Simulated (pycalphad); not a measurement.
An equivalent pycalphad script:

```python
from pycalphad import Database, equilibrium, calculate, variables as v
import numpy as np
db = Database('COST507.tdb')
comps = ['AL', 'TA', 'VA']
phases = ['AL3M_D022', 'AL3TA2_H', 'AL3TA2_L', 'BCC_A2', 'FCC_A1', 'LIQUID', 'SIGMA']
eq = equilibrium(db, comps, phases, {v.X('TA'): 0.06, v.T: np.arange(1850, 499, -75), v.P: 101325, v.N: 1}, output=['HM', 'SM'])
```

CALPHAD calculation (pycalphad, COST 507 light-alloy database (1999)), 1 atm. The database dates from 1999; later assessments differ in places, in temperatures and in the compounds included. Phase fractions are per mole of atoms. Diffusion is slow at the low end, where real alloys seldom reach equilibrium.

Results at three of the temperatures:

```
T = 1550.00 K, P = 101325 Pa, N = 1 mol of atoms
G = -92587 J/mol, H = 39609 J/mol, S = 85.29 J/(mol K)  (SER reference)
chemical potentials (J/mol): Al -87517, Ta -172014
phase             fraction      x(Al)      x(Ta)
LIQUID              0.8252     0.9803     0.0197
AL3M_D022           0.1748     0.7500     0.2500
```

```
T = 950.00 K, P = 101325 Pa, N = 1 mol of atoms
G = -46240 J/mol, H = 18902 J/mol, S = 68.57 J/(mol K)  (SER reference)
chemical potentials (J/mol): Al -39034, Ta -159123
phase             fraction      x(Al)      x(Ta)
LIQUID              0.7603     0.9999    9.1e-05
AL3M_D022           0.2397     0.7500     0.2500
```

```
T = 650.00 K, P = 101325 Pa, N = 1 mol of atoms
G = -29820 J/mol, H = 1531 J/mol, S = 48.23 J/(mol K)  (SER reference)
chemical potentials (J/mol): Al -22376, Ta -146444
phase             fraction      x(Al)      x(Ta)
FCC_A1              0.7602     0.9999   6.48e-05
AL3M_D022           0.2398     0.7500     0.2500
```

Changes of the phase set, refined by bisection:

```csv
T (K),phases above,phases below
1724.9,LIQUID,AL3M_D022 + LIQUID
934.0,AL3M_D022 + LIQUID,AL3M_D022 + FCC_A1
```

Database names, with the compositions (at.%) that they take in these runs: AL3M_D022: Al 75 Ta 25. FCC_A1 is fcc.
